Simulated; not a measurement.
**Pt(111) / 1 layer Au(111) / Pt(111): resistance against film thickness**

Aim: what a thin film of another metal adds to the resistance, first Pt(111) / 1 layer Au(111) / Pt(111).

Program: an electronic-structure code. Level of theory: plane-wave DFT, PBE, PAW files; ballistic transport by layer matching (Landauer), zero bias; PAW set soft_1. Results are calculated unless marked as measured.

Report form: the programs' logs are mostly left out.

### 1. The starting structure

The cell holds 9 atoms: 8 Pt and 1 Au. Its edges and angles: a = 2.773 Å, b = 2.773 Å, c = 20.660 Å, α = 90.0°, β = 90.0°, γ = 120.0°. It derives from Pt and Au. Regions: lead, 8 atoms (8 Pt); films, 1 atom (1 Au). The structure is stacked along c, and the current runs across the ab planes.

### 2. With 1 layer

The film is laid into the lead at the lead's in-plane lattice, and the cell closes on the lead's own image. The mesh across the current, 30×30, is finer than the density's, because channels open and close sharply across the zone. Energies from -1 to 1 eV in steps of 0.036 eV cover the slope of the Fermi function at 300 K, so the program can form a conductance.

Contents of input.yaml:

```yaml
crystal:
  lattice:
    - [2.7731313745, 0.0, 0.0]
    - [-1.3865656872, 2.4016022183, 0.0]
    - [0.0, 0.0, 20.6602036816]
  atoms:
    - { symbol: Pt, position: [0.0, 0.0, 0.0547974338] }
    - { symbol: Pt, position: [0.3333333333, 0.6666666667, 0.1643923013] }
    - { symbol: Pt, position: [0.6666666667, 0.3333333333, 0.2739871688] }
    - { symbol: Pt, position: [0.0, 0.0, 0.3835820364] }
    - { symbol: Au, position: [0.3333333333, 0.6666666667, 0.5] }
    - { symbol: Pt, position: [0.6666666667, 0.3333333333, 0.6164179636] }
    - { symbol: Pt, position: [0.0, 0.0, 0.7260128312] }
    - { symbol: Pt, position: [0.3333333333, 0.6666666667, 0.8356076987] }
    - { symbol: Pt, position: [0.6666666667, 0.3333333333, 0.9452025662] }
kpoints:
  mp_grid: { grid: [15, 15, 2] }
hamiltonian:
  xc: pbe
  pseudopotentials: { kind: paw, paw: { folder: soft_1 } }
scf:
  occupations: { method: fermi_dirac, width: 0.1 }
output:
  transmission: { leads: [[0, 1]], kmesh: [30, 30], e_range: [-1.0, 1.0], de: 0.036 }
  write_potential: true
  write_density: true
  volumetric_format: npy
  elf: true
```

On the command line:

```bash
> dft run input.yaml --threads 4 --pin off --max-ram 8192MiB --backend cpu --events-out ev --progress --plain --runs-dir out
```

Wall time 90 s (4 threads of Intel Xeon Platinum 8488C (Sapphire Rapids), shared host); peak memory 0.91 GiB.

Numbers from this step:

```
free energy                                                                : -113348.8070 eV
energy at zero smearing                                                    : -113348.5883 eV
Fermi energy                                                               : 23.03 eV
cell area                                                                  : 6.660 Å²
step of the lead's potential                                               : 1.6 meV
ballistic conductance of the lead                                          : 2.00e15 S/m²
estimated errors of the lead's conductance                                 : 0, 2.9, 2.8 % (band edges, k-mesh, distance from neutral)
lead conductance per cell                                                  : 1.717 G₀
conductance of the junction                                                : 9.25e14 S/m²
junction conductance per cell                                              : 0.7955 G₀
estimated errors of the junction's conductance                             : 0.3, 0.2, 3, 0.9, 2 % (energy step, band edges, k-mesh, leads' steps, distance from neutral)
area resistance that the stack adds (contact term taken off, spin by spin) : 0.5799 fΩ m²
```

Per spin. Transmission, zone mean against energy, zero at the Fermi level:

```tsv
energy (eV)	transmission, zone mean
-1.000	0.837
-0.928	0.813
-0.856	0.787
-0.784	0.825
-0.712	0.852
-0.676	0.889
-0.604	0.942
-0.532	0.967
-0.496	0.969
-0.460	0.969
-0.388	0.939
-0.316	0.957
-0.244	0.958
-0.172	0.945
-0.100	0.885
-0.028	0.821
0.008	0.792
0.080	0.717
0.152	0.656
0.224	0.611
0.296	0.593
0.368	0.594
0.440	0.578
0.512	0.591
0.584	0.595
0.656	0.597
0.692	0.598
0.764	0.606
0.836	0.639
0.908	0.649
0.980	0.655
```

Per spin. The open channels, zone mean, lead by energy, zero at the Fermi level:

energy (eV), open channels, zone mean, lead and a bar from the least value:
```
   -1.000       1.59 #####################
   -0.892       1.53 ###################
   -0.820       1.61 #####################
   -0.712       1.63 #####################
   -0.640       1.63 #####################
   -0.532       1.79 #########################
   -0.424       1.73 #######################
   -0.352       1.79 #########################
   -0.244       1.97 #############################
   -0.136       2.04 ##############################
   -0.064       1.85 ##########################
    0.008       1.72 #######################
    0.044       1.58 ####################
    0.116       1.35 ###############
    0.224       1.18 ############
    0.332       0.98 ########
    0.404       0.88 ######
    0.512       0.62 
    0.620       0.66 #
    0.692       0.67 #
    0.800       0.74 ##
    0.872       0.68 #
    0.980       0.70 ##
```

Transmission over k1 and k2. At 0.0080 eV from the Fermi level.

Values, 12 rows by 16 columns, each cell a mean:
```
0.79 1.02 0.82 0.77 0.85 0.77 0.72 0.92 1.00 0.56 0.50 0.31 0.49 0.41 0.34 0.47
0.95 0.79 1.15 1.08 0.86 0.82 1.00 1.11 1.16 0.78 0.77 0.36 0.21 0.05 0.20 0.41
0.78 0.81 1.02 1.09 1.05 0.97 0.96 1.03 1.11 1.04 0.80 0.78 0.58 0.23 0.21 0.53
0.83 0.65 0.86 0.98 1.00 0.98 0.90 0.93 1.03 0.96 0.92 0.67 0.79 0.63 0.23 0.36
0.90 0.66 1.01 0.98 0.93 0.88 0.82 0.76 0.85 0.88 0.94 0.97 0.96 0.74 0.84 0.55
0.86 1.05 1.14 1.09 1.04 0.94 0.81 0.66 0.53 0.78 0.93 1.03 1.09 1.11 1.07 0.79
0.57 0.77 0.92 1.04 1.03 0.96 0.87 0.75 0.69 0.73 0.82 0.93 1.00 1.06 1.07 0.82
0.79 0.44 0.76 0.81 0.80 0.97 0.94 0.91 0.89 0.82 0.90 0.93 0.95 0.98 0.77 0.79
0.63 0.29 0.28 0.60 0.83 0.67 0.98 1.03 1.05 0.93 0.94 1.02 1.04 1.00 0.60 0.97
0.67 0.36 0.05 0.21 0.52 0.80 0.74 1.09 1.12 1.00 0.97 0.98 1.07 1.12 1.00 0.70
0.75 0.21 0.19 0.18 0.29 0.28 0.83 0.89 1.16 0.92 0.79 0.63 0.89 0.93 1.12 0.91
0.64 0.57 0.64 0.61 0.57 0.59 0.76 0.52 0.96 0.73 0.86 0.86 0.81 0.77 0.93 0.81
```
Columns: k1 (b1) from -0.5 to 0.467; rows upwards: k2 (b2) from -0.5 to 0.467.

Open channels over k1 and k2. At 0.0080 eV from the Fermi level.

Ten even steps from '_' (0.00) to '@' (3.00), each cell a mean:
```
@@@@##**++++**##@@####**++++**@@@@==----++++**@@****++------
****%%%%**++**%%********++++%%@@****++------**======++------
****--@@##******++----******####@@==**++++--**++____**++--++
****==**********==--------**********==********==..____--****
****%%************--------==************%%****%%++::==--**%%
**@@@@--**--********--------********--**==%%@@##******++**##
****@@----------++****==----******----------####****==----**
****##++++--------==****++--******----------++##******----==
****--****------------++++----**++----------==****==++**==--
%%**==%%******==========--++==**----========****************
++@@@@@@****************++++****++++****************##@@@@@@
@@%%****%%********++++++++----**++==--++++++++++******@@++**
**--==**++==****==----------++**--==++++--------====****--**
**------**++****++----------****++--****++----------********
****----++****%%++----------******----++****==----------@@**
****++++++******@@##--++--++******------==****++++--++--@@%%
**@@**--++--**@@####%%************----------************@@##
******--____..++********++**********--------++**********++**
****==++==____++**==****++==%%******++++----++********%%--**
**------++----==**------++****@@@@++++**======##**++%%@@##**
%%------==****%%**====----++%%@@**====**%%%%@@%%**====**%%%%
++%%++++******##******++++++@@++@@**********##************@@
```
Columns: k1 (b1) from -0.5 to 0.467; rows upwards: k2 (b2) from -0.5 to 0.467.

Electrostatic potential energy in the ca plane at fractional y = 0.667, with atoms of Pt and Au within 0.2 Å of it. With pseudopotentials it is smooth inside the atoms' cores, unlike the true potential.

Values in eV, 5 rows by 16 columns, each cell a mean:
```
 -1  23  21  23  -1  14   6   7  24  21  23   0  13   7   5  23
 10  20   3  20   8  18  14  14  19   6  22   9  18  14  13  17
 22   7 -33   8  22  24  23  23   5 -22  15  22  24  23  23  -5
 23   4 -35   5  23  25  24  24   2 -25  13  24  25  24  23  -9
 14  17 -12  17  15  21  17  17  15  -5  20  16  21  18  17  11
```
Columns run along c (16.0 Å, from fractional 0.05 to 0.83 of the cell; values clipped at the 3rd and 97th percentile), rows up along a (2.8 Å). Atoms in or near the plane, at fractional coordinates: Pt at (0.16, 0.33), Au at (0.50, 0.33).

ELF in the ca plane at fractional y = 0.667, with atoms of Pt and Au within 0.2 Å of it. It is the smooth field of the valence electrons, not physical close to the nuclei.

Ten even steps from '0' (0.14) to '9' (0.73), each cell a mean:
```
44211122111354322244421111110124432223442111
44211122111354322244421111111134432223442111
33212344211233211233211134321123321112332123
21123666521122100122111356642112211011211236
11114777631111000012111469853111110001111147
11114677631111000012111469863111210001111147
21123676521112100122111357652111211011211236
33212344311233211233211134421112321112322123
```
Columns run along c (16.0 Å, from fractional 0.05 to 0.83 of the cell), rows up along a (2.8 Å). Atoms in or near the plane, at fractional coordinates: Pt at (0.16, 0.33), Au at (0.50, 0.33).

Valence density in the ca plane at fractional y = 0.667, with atoms of Pt and Au within 0.2 Å of it. It is the smooth field of the valence electrons, not physical close to the nuclei.

Values in units of 1e0 e/Å³, 5 rows by 16 columns, each cell a mean:
```
1.5 0.3 0.4 0.3 1.5 0.7 1.2 1.1 0.3 0.4 0.3 1.4 0.8 1.1 1.2 0.3
0.9 0.4 1.4 0.4 1.0 0.5 0.7 0.7 0.5 1.4 0.3 0.9 0.5 0.7 0.7 0.6
0.3 1.3 7.1 1.2 0.4 0.2 0.3 0.3 1.9 7.7 0.8 0.3 0.2 0.3 0.3 2.5
0.3 1.6 8.7 1.4 0.3 0.2 0.2 0.3 2.4 9.8 1.0 0.3 0.2 0.2 0.3 3.1
0.7 0.6 2.7 0.6 0.6 0.4 0.6 0.5 0.8 2.7 0.4 0.6 0.4 0.5 0.6 1.0
```
Columns run along c (16.0 Å, from fractional 0.05 to 0.83 of the cell), rows up along a (2.8 Å). Atoms in or near the plane, at fractional coordinates: Pt at (0.16, 0.33), Au at (0.50, 0.33).

The lead's potential steps by 1.6 meV from period to period, small in itself. The program estimates the junction's conductance to 3 % from the k-mesh, 2 % from the leads' distance from neutral and 0.9 % from their steps.

By hand: 1/G − 1/G_lead = 1/0.9254 − 1/1.997 = 0.580 fΩ m² with G in 10¹⁵ S/m².

### 3. With 3 layers, k-mesh 15×15×1, film layers 3

The stack now holds 3 film layers; the k-mesh follows the cell, and the energies span -0.27 to 0.27 eV.

System of this step: Pt(111) / 3 layers Au(111) / Pt(111). The cell holds 12 atoms: 9 Pt and 3 Au. Cell: a = 2.773 Å, b = 2.773 Å, c = 28.017 Å, α = 90.0°, β = 90.0°, γ = 120.0°. It derives from Pt and Au. Regions: lead, 9 atoms (9 Pt); films, 3 atoms (3 Au). The structure is stacked along c, and the current runs across the ab planes.

Contents of input.yaml:

```yaml
crystal:
  lattice:
    - [2.7731313745, 0.0, 0.0]
    - [-1.3865656872, 2.4016022183, 0.0]
    - [0.0, 0.0, 28.0168267592]
  atoms:
    - { symbol: Pt, position: [0.0, 0.0, 0.0404087926] }
    - { symbol: Pt, position: [0.3333333333, 0.6666666667, 0.1212263779] }
    - { symbol: Pt, position: [0.6666666667, 0.3333333333, 0.2020439632] }
    - { symbol: Pt, position: [0.0, 0.0, 0.2828615485] }
    - { symbol: Au, position: [0.3333333333, 0.6666666667, 0.3687106299] }
    - { symbol: Au, position: [0.6666666667, 0.3333333333, 0.4595912074] }
    - { symbol: Au, position: [0.0, 0.0, 0.5504717849] }
    - { symbol: Pt, position: [0.3333333333, 0.6666666667, 0.6363208663] }
    - { symbol: Pt, position: [0.6666666667, 0.3333333333, 0.7171384515] }
    - { symbol: Pt, position: [0.0, 0.0, 0.7979560368] }
    - { symbol: Pt, position: [0.3333333333, 0.6666666667, 0.8787736221] }
    - { symbol: Pt, position: [0.6666666667, 0.3333333333, 0.9595912074] }
kpoints:
  mp_grid: { grid: [15, 15, 1] }
hamiltonian:
  xc: pbe
  pseudopotentials: { kind: paw, paw: { folder: soft_1 } }
scf:
  occupations: { method: fermi_dirac, width: 0.1 }
output:
  transmission:
    leads: [[0, 1]]
    kmesh: [30, 30]
    e_range: [-0.27, 0.27]
    de: 0.036
  write_potential: true
  write_density: true
  volumetric_format: npy
```

The job ended after 75 s (4 threads; peak memory 1.1 GiB; 3.7 min of CPU time).

Numbers from this step:

```
free energy                                                                : -152175.8133 eV
energy at zero smearing                                                    : -152175.5609 eV
Fermi energy                                                               : 22.63 eV
step of the lead's potential                                               : 1.5 meV
ballistic conductance of the lead                                          : 2.01e15 S/m²
estimated errors of the lead's conductance                                 : 0, 2.9, 2.4 % (band edges, k-mesh, distance from neutral)
lead conductance per cell                                                  : 1.724 G₀
conductance of the junction                                                : 6.38e14 S/m²
junction conductance per cell                                              : 0.5480 G₀
estimated errors of the junction's conductance                             : 0.4, 0.9, 3.1, 27.8, 0.6 % (energy step, band edges, k-mesh, leads' steps, distance from neutral)
area resistance that the stack adds (contact term taken off, spin by spin) : 1.070 fΩ m²
```

Per spin. The transmission, zone mean by energy, zero at the Fermi level:

```tsv
energy (eV)	transmission, zone mean
-0.270	0.567
-0.234	0.570
-0.198	0.565
-0.162	0.573
-0.126	0.567
-0.090	0.558
-0.054	0.552
-0.018	0.555
0.018	0.553
0.054	0.519
0.090	0.521
0.126	0.536
0.162	0.541
0.198	0.558
0.234	0.527
0.270	0.533
```

The conductance of the junction is 6.4e14 S/m², 31 % under the 9.3e14 S/m² of the last finished run.

### 4. With 5 layers, k-mesh 15×15×1, film layers 5

The stack now holds 5 film layers; the k-mesh follows the cell, and the energies span -0.27 to 0.27 eV.

System of this step: Pt(111) / 5 layers Au(111) / Pt(111). The cell holds 15 atoms: 10 Pt and 5 Au. Cell: a = 2.773 Å, b = 2.773 Å, c = 35.373 Å, α = 90.0°, β = 90.0°, γ = 120.0°. It derives from Pt and Au. Regions: lead, 10 atoms (10 Pt); films, 5 atoms (5 Au). The structure is stacked along c, and the current runs across the ab planes.

input.yaml, the sections that differ from step 3:

```yaml
crystal:
  lattice:
    - [2.7731313745, 0.0, 0.0]
    - [-1.3865656872, 2.4016022183, 0.0]
    - [0.0, 0.0, 35.3734498368]
  atoms:
    - { symbol: Pt, position: [0.0, 0.0, 0.0320049684] }
    - { symbol: Pt, position: [0.3333333333, 0.6666666667, 0.0960149051] }
    - { symbol: Pt, position: [0.6666666667, 0.3333333333, 0.1600248418] }
    - { symbol: Pt, position: [0.0, 0.0, 0.2240347785] }
    - { symbol: Au, position: [0.3333333333, 0.6666666667, 0.2920298102] }
    - { symbol: Au, position: [0.6666666667, 0.3333333333, 0.3640099367] }
    - { symbol: Au, position: [0.0, 0.0, 0.4359900633] }
    - { symbol: Au, position: [0.3333333333, 0.6666666667, 0.5079701898] }
    - { symbol: Au, position: [0.6666666667, 0.3333333333, 0.5799503164] }
    - { symbol: Pt, position: [0.0, 0.0, 0.647945348] }
    - { symbol: Pt, position: [0.3333333333, 0.6666666667, 0.7119552847] }
    - { symbol: Pt, position: [0.6666666667, 0.3333333333, 0.7759652215] }
    - { symbol: Pt, position: [0.0, 0.0, 0.8399751582] }
    - { symbol: Pt, position: [0.3333333333, 0.6666666667, 0.9039850949] }
    - { symbol: Pt, position: [0.6666666667, 0.3333333333, 0.9679950316] }
# kpoints, hamiltonian, scf, output: as in step 3
```

It took 1.7 min on 4 threads; peak memory 1.4 GiB.

Numbers from this step:

```yaml
free_energy: -191002.8013 eV
energy_at_zero_smearing: -191002.5115 eV
fermi_energy: 22.40 eV
step_of_the_lead_s_potential: 1.2 meV
ballistic_conductance_of_the_lead: 2.00e15 S/m²
estimated_errors_of_the_lead_s_conductance: 0, 2.9, 2.8 % (band edges, k-mesh, distance from neutral)
lead_conductance_per_cell: 1.717 G₀
conductance_of_the_junction: 5.98e14 S/m²
junction_conductance_per_cell: 0.5140 G₀
estimated_errors_of_the_junction_s_conductance: 0.1, 0.5, 3.6, 0.5, 1.6 % (energy step, band edges, k-mesh, leads' steps, distance from neutral)
area_resistance_that_the_stack_adds_contact_term_taken_off_spin_by_spin: 1.172 fΩ m²
```

Per spin. Table of transmission, zone mean by energy, zero at the Fermi level:

```tsv
energy (eV)	transmission, zone mean
-0.270	0.558
-0.234	0.564
-0.198	0.558
-0.162	0.568
-0.126	0.570
-0.090	0.565
-0.054	0.545
-0.018	0.513
0.018	0.504
0.054	0.487
0.090	0.489
0.126	0.510
0.162	0.544
0.198	0.550
0.234	0.548
0.270	0.552
```

The conductance of the junction is 6.0e14 S/m², 6.2 % under the 6.4e14 S/m² of the last finished run, no more than the error estimates, leads' steps apart, of 3.1 and 3.6 % together.

### 5. With 7 layers, k-mesh 15×15×1, film layers 7

The stack now holds 7 film layers; the k-mesh follows the cell, and the energies span -0.27 to 0.27 eV.

System of this step: Pt(111) / 7 layers Au(111) / Pt(111). The cell holds 15 atoms: 8 Pt and 7 Au. Its edges and angles: a = 2.773 Å, b = 2.773 Å, c = 35.937 Å, α = 90.0°, β = 90.0°, γ = 120.0°. It derives from Pt and Au. Regions: lead, 8 atoms (8 Pt); films, 7 atoms (7 Au). The structure is stacked along c, and the current runs across the ab planes.

input.yaml, the sections that differ from step 4:

```yaml
crystal:
  lattice:
    - [2.7731313745, 0.0, 0.0]
    - [-1.3865656872, 2.4016022183, 0.0]
    - [0.0, 0.0, 35.9373160573]
  atoms:
    - { symbol: Pt, position: [0.0, 0.0, 0.0315028017] }
    - { symbol: Pt, position: [0.3333333333, 0.6666666667, 0.0945084052] }
    - { symbol: Pt, position: [0.6666666667, 0.3333333333, 0.1575140087] }
    - { symbol: Pt, position: [0.0, 0.0, 0.2205196122] }
    - { symbol: Au, position: [0.3333333333, 0.6666666667, 0.2874477834] }
    - { symbol: Au, position: [0.6666666667, 0.3333333333, 0.3582985222] }
    - { symbol: Au, position: [0.0, 0.0, 0.4291492611] }
    - { symbol: Au, position: [0.3333333333, 0.6666666667, 0.5] }
    - { symbol: Au, position: [0.6666666667, 0.3333333333, 0.5708507389] }
    - { symbol: Au, position: [0.0, 0.0, 0.6417014778] }
    - { symbol: Au, position: [0.3333333333, 0.6666666667, 0.7125522166] }
    - { symbol: Pt, position: [0.6666666667, 0.3333333333, 0.7794803878] }
    - { symbol: Pt, position: [0.0, 0.0, 0.8424859913] }
    - { symbol: Pt, position: [0.3333333333, 0.6666666667, 0.9054915948] }
    - { symbol: Pt, position: [0.6666666667, 0.3333333333, 0.9684971983] }
# kpoints, hamiltonian, scf, output: as in step 4
```

Elapsed: 1.9 min, on 4 threads; peak memory 1.5 GiB; 5.4 min of CPU time.

Numbers from this step:

```
free energy                                                                : -192255.6371 eV
energy at zero smearing                                                    : -192255.3914 eV
Fermi energy                                                               : 22.03 eV
step of the lead's potential                                               : 1.6 meV
conductance of the junction                                                : 6.11e14 S/m²
junction conductance per cell                                              : 0.5253 G₀
estimated errors of the junction's conductance                             : 0.3, 0.6, 4.4, 0.9, 1.5 % (energy step, band edges, k-mesh, leads' steps, distance from neutral)
area resistance that the stack adds (contact term taken off, spin by spin) : 1.136 fΩ m²
```

Per spin. Table of transmission, zone mean by energy, zero at the Fermi level:

```tsv
energy (eV)	transmission, zone mean
-0.270	0.551
-0.234	0.548
-0.198	0.551
-0.162	0.571
-0.126	0.569
-0.090	0.569
-0.054	0.540
-0.018	0.542
0.018	0.512
0.054	0.490
0.090	0.501
0.126	0.510
0.162	0.536
0.198	0.539
0.234	0.553
0.270	0.525
```

The conductance of the junction is 6.1e14 S/m², 2.2 % over the 6.0e14 S/m² of the last finished run, within the error estimates, leads' steps apart, of 3.6 and 4.4 %.

[end of part 1 of 2]

[Logs are printed without paths, hosts, clocks, repeated set-up lines and the standing remarks that a program may print on its own settings, such as how far it seeks lower states.]

[Hosts, paths, dates, database ids (printed as entryN), source tags and the programs' standing remarks are cut or masked in the printed files.]
